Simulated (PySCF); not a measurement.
Gas-phase reaction: 2 Si₂H₆ + H₃SiSiCl₃ → 3 SiHCl + 3 SiH₄

Energies from PySCF, thermal terms from the rigid-rotor harmonic-oscillator model, ideal gas at 1 bar. † marks an energy on the PBE0/def2-TZVP geometry and frequencies; other levels use their own. MP2 freezes the core. All species are closed-shell singlets. H₃SiSiCl₃, SiHCl: computed as isolated molecules; such fragments, hydroxides, amides, oligomers or adducts are transient or little studied in the gas. MP2 isn't extrapolated to the basis-set limit; its ΔH°(298 K) is 577.0 kJ in def2-SVP and 596.5 kJ in def2-TZVPP. The harmonic model lacks anharmonicity and excited electronic states, which grow with temperature; levels with a mode under 35 cm⁻¹ are left out. Internal rotation in Si₂H₆, H₃SiSiCl₃ is treated as a harmonic vibration of one conformer, which makes the entropy rough.

ΔH° and ΔS° at 298 K: HF/def2-TZVP† 504 kJ, 444 J/K; MP2/def2-TZVPP† 596 kJ, 444 J/K; PBE/def2-SVP 580 kJ, 442 J/K.

Task: With the heat capacities included, give log10 K (1 bar) at 800, 1200, 1800, 2000, 2500 K from HF/def2-TZVP†, MP2/def2-TZVPP†, PBE/def2-SVP.

Result: 
| T (K) | HF/def2-TZVP† | MP2/def2-TZVPP† | PBE/def2-SVP |
|---|---|---|---|
| 800 | -10.4 | -16.5 | -15.5 |
| 1200 | -0.1 | -4.1 | -3.5 |
| 1800 | 6.5 | 3.8 | 4.1 |
| 2000 | 7.7 | 5.3 | 5.6 |
| 2500 | 9.9 | 7.9 | 8.2 |
